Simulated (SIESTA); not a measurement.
Band structure of Hf2Al3Au (P1, 6 atoms in the cell).

```yaml
crystal:
  lattice:
    - [2.64712, 1.52832, 4.24390]
    - [-2.64712, 1.52832, 4.24390]
    - [0.00000, -3.05663, 4.24390]
  atoms:
    - { symbol: Hf, position: [0.36873, 0.38882, 0.36780] }
    - { symbol: Hf, position: [0.61972, 0.61777, 0.63432] }
    - { symbol: Al, position: [0.46640, 0.01534, 0.00743] }
    - { symbol: Al, position: [0.01212, 0.49087, 0.00192] }
    - { symbol: Al, position: [0.02044, 0.97366, 0.51796] }
    - { symbol: Au, position: [0.01258, 0.01354, 0.97057] }
```

Method of the run: GGA PBEsol, numerical atomic orbitals TZP, PseudoDojo PBEsol standard norm-conserving potentials (rewritten from UPF to PSML) (SIESTA).

Settings: XC.functional = GGA; XC.authors = PBEsol; potentials = PseudoDojo PBEsol standard; PAO.BasisSize = TZP; PAO.EnergyShift = 0.01 Ry; MeshCutoff = 350 Ry; kgrid.MonkhorstPack = 4 4 4; OccupationFunction = MP; OccupationMPOrder = 0; ElectronicTemperature = 200 meV; MaxSCFIterations = 150; SCF.Mixer.Method = Pulay; SCF.Mixer.Weight = 0.2; SCF.Mixer.History = 8.

The starting cell comes from a database of computed structures (which also holds hypothetical and non-ambient phases and stackings), without a prior relaxation at this level. Its atoms were displaced at random from the sites of space group no. 166. Spin-orbit coupling is off. Values carry the incompleteness of an atom-centred basis.

Levels in eV from the Fermi level, bands 23 to 28:
| point | 23 | 24 | 25 | 26 | 27 | 28 |
|---|---|---|---|---|---|---|
| Γ | -2.34 | -1.95 | -1.76 | -1.25 | -1.17 | 1.50 |
| L | -1.85 | -1.26 | -0.74 | -0.35 | -0.15 | 1.71 |
| B1 | -1.42 | -1.03 | -0.50 | 0.12 | 0.55 | 1.22 |
| B | -1.51 | -1.06 | -0.45 | 0.14 | 0.49 | 1.22 |
| Z | -1.58 | -1.36 | -1.17 | 0.09 | 0.12 | 1.78 |
| X | -1.56 | -0.96 | -0.25 | 0.09 | 0.23 | 1.61 |
| Q | -1.64 | -0.85 | -0.28 | 0.06 | 0.23 | 1.30 |
| F | -2.79 | -0.11 | -0.02 | 0.46 | 0.56 | 0.78 |
| P1 | -1.13 | -0.64 | -0.16 | 0.06 | 0.55 | 1.23 |
| P | -1.10 | -0.57 | -0.17 | 0.03 | 0.55 | 1.28 |

Bands cross the Fermi level along this path, so the cell is metallic at this level.

Higher empty bands are left out: an atom-centred basis made for the valence describes them poorly.
